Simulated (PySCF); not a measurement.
Cl2GeH, SMILES [Cl][GeH][Cl] (connectivity only; charge and spin as stated), charge +1, multiplicity 1. Geometry: ωB97X-D3(BJ)/def2-TZVP. The multiplicity is an assumed one; other spin states were not compared. The isomer is the one that the SMILES or the coordinates give; other isomers of the formula were not compared.

TDA-ωB97X/def2-SVPD (PySCF) puts the lowest singlet excitations at 5.41, 5.56, 6.17, 6.82, 6.88, 7.01 eV.

Problem. What are the lowest excitation roots from ADC(2)/aug-cc-pVDZ (PySCF)? (An estimate is asked for; the answer gives what the named calculation found.)

Solution. 5.41, 5.62, 5.91, 6.88, 6.93, 6.99 eV. S1 differs by 0.00 eV (second minus first; roots are paired by order, and the bases may differ).
